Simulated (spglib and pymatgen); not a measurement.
Space group P2₁/m (No. 11); a = 11.065 Å, b = 3.995 Å, c = 11.327 Å, α = 90.00°, β = 108.85°, γ = 90.00°

| atom | site | symmetry | x | y | z |
|---|---|---|---|---|---|
| La | 2e | m | 0.5509 | 0.7500 | 0.1954 |
| Ho | 2e | m | 0.1786 | 0.7500 | 0.0011 |
| Ho | 2e | m | 0.0552 | 0.2500 | 0.6666 |
| Ho | 2e | m | 0.3386 | 0.2500 | 0.4117 |
| S | 2e | m | 0.0219 | 0.2500 | 0.8887 |
| S | 2e | m | 0.3020 | 0.7500 | 0.2511 |
| S | 2e | m | 0.1069 | 0.2500 | 0.4432 |
| S | 2e | m | 0.5822 | 0.2500 | 0.4084 |
| S | 2e | m | 0.7699 | 0.2500 | 0.2298 |
| S | 2e | m | 0.3789 | 0.2500 | 0.0367 |

Q: List all atoms of the conventional cell.

A: 20 atoms, in fractional coordinates:

| atom | x | y | z |
|---|---|---|---|
| La | 0.4491 | 0.2500 | 0.8046 |
| La | 0.5509 | 0.7500 | 0.1954 |
| Ho | 0.1786 | 0.7500 | 0.0011 |
| Ho | 0.8214 | 0.2500 | 0.9989 |
| Ho | 0.0552 | 0.2500 | 0.6667 |
| Ho | 0.9448 | 0.7500 | 0.3333 |
| Ho | 0.3386 | 0.2500 | 0.4117 |
| Ho | 0.6614 | 0.7500 | 0.5883 |
| S | 0.0219 | 0.2500 | 0.8887 |
| S | 0.9781 | 0.7500 | 0.1113 |
| S | 0.3020 | 0.7500 | 0.2511 |
| S | 0.6980 | 0.2500 | 0.7489 |
| S | 0.1069 | 0.2500 | 0.4432 |
| S | 0.8931 | 0.7500 | 0.5568 |
| S | 0.4178 | 0.7500 | 0.5916 |
| S | 0.5822 | 0.2500 | 0.4084 |
| S | 0.2301 | 0.7500 | 0.7702 |
| S | 0.7699 | 0.2500 | 0.2298 |
| S | 0.3789 | 0.2500 | 0.0367 |
| S | 0.6211 | 0.7500 | 0.9633 |

Structure: Materials Project mp-1188862, relaxed with DFT. Worked out with spglib and pymatgen to 0.01 Å.
